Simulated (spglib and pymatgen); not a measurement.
Dy₅BiPd₂: tetragonal, a = 7.8072 Å, b = 7.8072 Å, c = 13.6284 Å, α = 90.00°, β = 90.00°, γ = 90.00°.

**Question.** Give the spacings of the planes (2 -1 2) and (3 1 -2) and the angle between them.

**Answer.** d(2 -1 2) = 3.107 Å, d(3 1 -2) = 2.321 Å, angle between normals 64.1°; both lie in the zone [021].

**Question.** Give the spacings of the planes (1 -2 2) and (2 -2 3) and the angle between them.

**Answer.** d(1 -2 2) = 3.107 Å, d(2 -2 3) = 2.359 Å, angle between normals 16.6°; both lie in the zone [-2 1 2].

**Question.** Compute d for (-2 2 1) and (0 2 -1) and their interplanar angle.

**Answer.** d(-2 2 1) = 2.705 Å, d(0 2 -1) = 3.753 Å, angle between normals 52.3°; both lie in the zone [-2 -1 -2].

Structure: Materials Project mp-1212882, relaxed with DFT. By spglib and pymatgen, symprec 0.01 Å.
